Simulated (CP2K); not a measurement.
A self-consistent single point of Li₂Se (P1, 3 atoms in the cell) with CP2K.

Computed with PBE, GPW, DZVP-MOLOPT-SR-GTH basis, GTH-PBE potentials (GTH_POTENTIALS) (CP2K).

```xyz
3
Lattice="4.2426 0.0000 0.0000 2.1213 3.6742 0.0000 2.1213 1.2247 3.4641" Properties=species:S:1:pos:R:3 pbc="T T T"
Li     2.1282     1.2227     0.8348
Li     6.3503     3.6463     2.6264
Se     0.0068     0.0299     0.0029
```

Reference input (self-consistent single point, DFT PBE, GPW, DZVP-MOLOPT-SR-GTH basis, GTH-PBE potentials (GTH_POTENTIALS)): CUTOFF = 400 Ry; REL_CUTOFF = 50 Ry; SMEAR/METHOD = FERMI_DIRAC; ELECTRONIC_TEMPERATURE = 232.09 K; KPOINTS/SCHEME = MONKHORST-PACK 5 5 5; XC_FUNCTIONAL = PBE; Li/BASIS_SET = DZVP-MOLOPT-SR-GTH-q3; Li/POTENTIAL = GTH-PBE-q3; Se/BASIS_SET = DZVP-MOLOPT-SR-GTH-q6; Se/POTENTIAL = GTH-PBE-q6; METHOD = GPW; EPS_DEFAULT = 1e-10. This run's input differs from it in these lines:

```diff
@@ -40,3 +40,4 @@
     &KPOINTS
-      SCHEME MONKHORST-PACK 5 5 5
+      SCHEME MONKHORST-PACK 4 4 4
+      GAMMA_CENTERED T
     &END KPOINTS
```

Output (repeated stretches shortened):

```
 SCF WAVEFUNCTION OPTIMIZATION

  Step     Update method      Time    Convergence         Total energy    Change
     1 NoMix/Diag. 0.40E+00      -     1.94595493       -24.6355003149 -2.46E+01
     2 Broy./Diag. 0.40E+00      -     0.02989572       -24.2083577811  4.27E-01
     3 Broy./Diag. 0.40E+00      -     0.09483147       -24.3297833628 -1.21E-01
     4 Broy./Diag. 0.40E+00      -     0.00824773       -24.5082994886 -1.79E-01
     5 Broy./Diag. 0.40E+00      -     0.00339330       -24.5143949026 -6.10E-03
     6 Broy./Diag. 0.40E+00      -     0.00425598       -24.5053926453  9.00E-03
   [... 4 lines left out ...]
    11 Broy./Diag. 0.40E+00      -     0.00002579       -24.5090785984  6.60E-06
    12 Broy./Diag. 0.40E+00      -     0.00000298       -24.5090768563  1.74E-06
    13 Broy./Diag. 0.40E+00      -     0.00000092       -24.5090727120  4.14E-06
    14 Broy./Diag. 0.40E+00      -     0.00000010       -24.5090713323  1.38E-06
  *** SCF run converged in    14 steps ***

  Overlap energy of the core charge distribution:               0.00000000000142
  Self energy of the core charge distribution:                -32.60683916680415
  Core Hamiltonian energy:                                      5.22347193208310
  Hartree energy:                                               8.70637246030976
  Exchange-correlation energy:                                 -5.83207655784778
  Electronic entropic energy:                                  -0.00000000000000
  Fermi energy:                                                 0.10205076734955

  Total energy:                                               -24.50907133225765
  Total energy (extrapolated to T->0):                        -24.50907133225765

   [... lines left out ...]

 STRESS| Analytical stress tensor [bar]
 STRESS|                        x                   y                   z
 STRESS|      x        6.90149429233E+03  -4.88419880667E+02  -4.22156472628E+02
 STRESS|      y       -4.88419880667E+02   8.80315801484E+03  -8.76050024852E+02
 STRESS|      z       -4.22156472628E+02  -8.76050024852E+02   3.48586326597E+03
 STRESS| 1/3 Trace                                             6.39683852438E+03
```

The run converged in 14 iterations. Against the reference run the free energy goes up by 3.3 meV/atom, the pressure hardly changes (0.59 to 0.64 GPa), the largest force moves little (0.172 to 0.171 eV/Å) and the gap on the mesh hardly changes (3.323 to 3.320 eV).

The starting cell has typed, rounded lattice constants, without a prior relaxation at this level. Its atoms were displaced at random from the sites of space group no. 225. Values carry the incompleteness of an atom-centred basis.
